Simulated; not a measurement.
A self-consistent single point of the (100) slab of KZnF3 (cut from a parent of space group no. 221; 10 atoms in the cell) with the unnamed code.

Level of theory: PBE (plane waves, PAW; the unnamed code).

```yaml
crystal:
  lattice:
    - [4.06215, 0.00000, 0.00000]
    - [0.00000, 4.06215, 0.00000]
    - [0.00000, 0.00000, 20.09329]
  atoms:
    - { symbol: K, position: [0.00000, 0.00000, 0.44946] }
    - { symbol: Zn, position: [0.50000, 0.50000, 0.34837] }
    - { symbol: F, position: [0.00000, 0.50000, 0.34837] }
    - { symbol: F, position: [0.50000, 0.50000, 0.44946] }
    - { symbol: F, position: [0.50000, 0.00000, 0.34837] }
    - { symbol: K, position: [0.00000, 0.00000, 0.65163] }
    - { symbol: Zn, position: [0.50000, 0.50000, 0.55054] }
    - { symbol: F, position: [0.00000, 0.50000, 0.55054] }
    - { symbol: F, position: [0.50000, 0.50000, 0.65163] }
    - { symbol: F, position: [0.50000, 0.00000, 0.55054] }
```

Reference input (self-consistent single point, DFT, PBE, plane waves, default PAW files): basis.ecutwfc = 420 eV; kpoints.mp_grid.grid = 6 6 1; hamiltonian.xc = pbe; hamiltonian.pseudopotentials = {kind: paw} (the program's default PAW files); scf.occupations.method = fermi_dirac; scf.occupations.width = 0.01 eV. This run's input differs from it in these lines:

Input for the unnamed code:
```diff
@@ -17,3 +17,3 @@
 basis:
-  ecutwfc: 420.0
+  ecutwfc: 295.0
 kpoints:
```

Output (repeated stretches shortened):

```
SCF iter   1: F=—  HF=-14566.968063 eV  |F-HF|=—  |Δ(HF+E_count)|=         —  Δρ=1.92e-2  dr2=2.94e-1  ethr=1.77e-3  ⟨swp⟩=7.8  Hψ=2237  notcnv=0  defer=7
all-band conjugate gradients solve this SCF's bands
preconditioner: auto → Resta (q_TF=auto, 2.170 Å⁻¹)
SCF iter   2: F=—  HF=-14566.894197 eV  |F-HF|=—  |Δ(HF+E_count)|=   7.39e-2  Δρ=6.53e-3  dr2=5.26e-2  ethr=3.50e-4  ⟨swp⟩=2.3  Hψ=1060  notcnv=0  defer=47
   [... lines left out ...]
SCF iter   5: F=—  HF=-14566.898400 eV  |F-HF|=—  |Δ(HF+E_count)|=   6.60e-5  Δρ=3.15e-4  dr2=8.82e-5  ethr=2.48e-6  ⟨swp⟩=3.5  Hψ=906  notcnv=0  defer=47
SCF iter   6: F=—  HF=-14566.895190 eV  |F-HF|=—  |Δ(HF+E_count)|=   3.21e-3  Δρ=5.85e-5  dr2=5.22e-6  ethr=1.05e-7  ⟨swp⟩=2.3  Hψ=921  notcnv=0  defer=47
SCF iter   7: F=—  HF=-14566.895188 eV  |F-HF|=—  |Δ(HF+E_count)|=   1.46e-6  Δρ=2.10e-5  dr2=7.95e-7  ethr=6.21e-9  ⟨swp⟩=2.0  Hψ=879  notcnv=0  defer=47
SCF iter   8: F=-14566.895189 eV  HF=-14566.895189 eV  |F-HF|=3.30e-9  |Δ(HF+E_count)|=   7.82e-7  Δρ=5.51e-6  dr2=6.07e-8  ethr=1.19e-10  ⟨swp⟩=12.8  Hψ=2699  notcnv=0
SCF 1 converged in 8 iterations: F = -14566.895189 eV  dr2 = 6.07e-8
Free energy (F): -14566.895189 eV
Internal energy: -14566.895189 eV  (E = F + TS)
E sigma→0 (E₀):  -14566.895189 eV
Fermi energy:    -0.163207 eV
--- Forces (eV/Å), atoms counted from 1 ---
  atom   1  K     -0.00000000     0.00000000    -0.06939467
  atom   2  Zn     0.00000000    -0.00000000     0.49126799
  atom   3  F     -0.00000000    -0.00000000    -0.32316514
  atom   4  F     -0.00000000     0.00000000    -0.16003135
  atom   5  F     -0.00000000     0.00000000    -0.32316514
  atom   6  K     -0.00000000    -0.00000000    -0.21603515
  atom   7  Zn     0.00000000     0.00000000     0.40652520
  atom   8  F     -0.00000000     0.00000000    -0.01869270
  atom   9  F      0.00000000     0.00000000     0.23143929
  atom  10  F     -0.00000000     0.00000000    -0.01869270
--- Stress (GPa, compression-positive) ---
       -0.255833       0.000000       0.000000
        0.000000      -0.255833       0.000000
        0.000000       0.000000       0.539222
  P = ⅓ Tr σ = 0.0092 GPa (0.092 kbar)
  The stress holds the Pulay correction. Without it, at fixed plane waves, as pw.x and ABINIT print it: P = -15.0193 GPa
```

The run converged in 8 iterations. Against the reference run the free energy goes up by 488 meV/atom, the largest force goes from 0.412 to 0.491 eV/Å and the gap on the mesh goes from 2.951 to 3.021 eV.

The starting cell has typed, rounded lattice constants, without a prior relaxation at this level. The slab is cut from that crystal, and its faces are unrelaxed. Its lattice was rescaled by up to half a per cent. Spin polarisation is off, though cut faces can carry moments; a gap of a slab can lie between surface states. The two faces of this cut differ, and no dipole correction was used. The cutoff lies below the one recommended for these files.
